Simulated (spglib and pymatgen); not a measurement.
Film: TaAlZn, Amm2 (No. 38), a = 8.2695 Å, b = 5.0400 Å, c = 8.6103 Å, α = β = γ = 90.00°.

Substrate: Pt, Fm-3m (No. 225), a = b = c = 3.9432 Å, α = β = γ = 90.00°; face (111).

Task: Find a small coincidence cell for low-index faces of TaAlZn on Pt (111), and its misfit.

Result: Several could match; the one computed here: lattice matching after Zur and McGill, cells up to 250 Å², about 3 % in length and 1 % in angle, strain as put on the film; geometry alone, chemistry at the interface ignored.

```tsv
film face	film meshes	substrate meshes	area (Å²)	side 1 (Å)	side 2 (Å)	angle (°)	strain 1 (%)	strain 2 (%)
(100)	8	26	175.0	10.05	17.41	90.0	+0.8	+0.1
(010)	3	30	202.0	8.36	24.15	90.0	-2.9	-2.7
(001)	none	–	–	–	–	–	–	–
(110)	1	12	80.8	8.36	9.66	90.0	-2.9	-0.3
```

Pt: The structure is the DFT-relaxed one (GGA, GGA+U or r2SCAN) of Materials Project entry mp-126.

The structure is the DFT-relaxed one (GGA, GGA+U or r2SCAN) of Materials Project entry mp-1217995. Analysis: spglib and pymatgen, 0.01 Å.
